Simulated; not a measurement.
A run for the program: R-BHLYP/def2-TZVPP on C2H6Ge (SMILES [CH3][Ge][CH3]).

Input for the program:
```yaml
crystal:
  periodic: [false, false, false]
  atoms:
    - {symbol: C, position_ang: [1.47879995, 0.15095707, 0.02322402]}
    - {symbol: Ge, position_ang: [-0.02412099, 0.30899875, 1.35048592]}
    - {symbol: C, position_ang: [-1.47990932, -0.13743952, 0.03642653]}
    - {symbol: H, position_ang: [1.43039775, 1.03790166, -0.62076229]}
    - {symbol: H, position_ang: [2.46034042, 0.12782556, 0.49546584]}
    - {symbol: H, position_ang: [1.35952427, -0.72104864, -0.62482696]}
    - {symbol: H, position_ang: [-1.41572076, -1.21542777, -0.15726786]}
    - {symbol: H, position_ang: [-2.47677511, 0.07991602, 0.41848817]}
    - {symbol: H, position_ang: [-1.33253620, 0.36831687, -0.92123337]}
basis:
  gaussian:
    orbitals: def2-TZVPP
hamiltonian:
  xc: {name: BHLYP}
scf: {lower_state_search: off}
```

It printed:

```
WARN dft: RAYON_NUM_THREADS=1 ignored (pool sized by the plan → 1); use --threads N
Functional definition: BHLYP
these checks for a lower state are left out or cut short: stability, starts, cluster_reference, orbital_swaps, neighbouring_geometries, increment
integrals: 0.10 GiB planned
1256 factors; their error is unknown
mean field: 0.96 GiB planned
mean field evaluation 1: about -58679.4993 eV, gradient 6.0e1 eV
mean field evaluation 2: about -58679.5747 eV, gradient 5.7e1 eV
mean field evaluation 4: about -58687.6547 eV, gradient 2.0e0 eV
mean field evaluation 8: about -58688.2165 eV, gradient 4.0e-2 eV
mean field evaluation 16: about -58688.2165 eV, gradient 2.9e-6 eV
mean field -58688.21646382 eV, -2156.7521747435 hartree, gradient 2.9e-6 eV, S^2 0.000000; 0 other end points of the search recorded, 0 dependent functions left out
reference -58688.21663658 eV, -2156.7521810923 hartree; 25, 25 occupied and 169, 169 virtual orbitals, 1256 factors
Total energy: -58688.21663658 eV, -2156.7521810923 hartree
Checks for a lower state left out: stability, starts, cluster_reference, orbital_swaps, neighbouring_geometries, increment
```

The run converged.

Cost: around 4 core-seconds (rough).
